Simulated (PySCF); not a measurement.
Gas-phase reaction: 2 BI3 + 2 F → 3 I2 + 2 BF

Energies from PySCF (xtb for GFN2), thermal terms from the rigid-rotor harmonic-oscillator model, ideal gas at 1 bar. † marks an energy on the PBE0/def2-TZVP geometry and frequencies; other levels use their own. MP2 and CCSD(T) freeze the core. Open shells (unrestricted): F (multiplicity 2, electronic degeneracy 6); the rest are closed-shell singlets. GFN2 has no spin-polarisation term. Spin-orbit splitting is ignored; it lowers the true energy and changes the entropy of F. I: scalar-relativistic def2 core potential, no spin-orbit coupling. MP2 isn't extrapolated to the basis-set limit; its ΔH°(298 K) is -94.1 kJ in def2-SVP and -113.6 kJ in def2-TZVPP. CCSD(T) isn't extrapolated to the basis-set limit; its ΔH°(298 K) is -130.8 kJ in def2-SVP and -162.9 kJ in def2-TZVPP. The harmonic model lacks anharmonicity and excited electronic states, which grow with temperature; levels with a mode under 35 cm⁻¹ are left out. Soft modes under 120 cm⁻¹ make the harmonic entropy rough for BI3.

```csv
level,"ΔE electronic, kJ","ΔH°(298 K), kJ","ΔS°(298 K), J/K","ΔG°(1800 K), kJ"
BLYP/def2-TZVP†,-295,-298,161,-552
CCSD(T)/def2-SVP†,-127,-131,161,-385
GFN2-xTB,-33,-35,159,-284
M06-2X/def2-TZVP†,-217,-220,161,-474
MP2/def2-TZVPP†,-110,-114,161,-368
PBE/def2-TZVP†,-203,-207,161,-461
PBE0/def2-SVP†,-105,-108,161,-363
LDA/def2-TZVP†,-234,-237,161,-491
ωB97X-V/def2-TZVP†,-189,-193,161,-447
```
ΔH° is lowest at BLYP/def2-TZVP† and highest at GFN2-xTB. No reference value is set beside these.
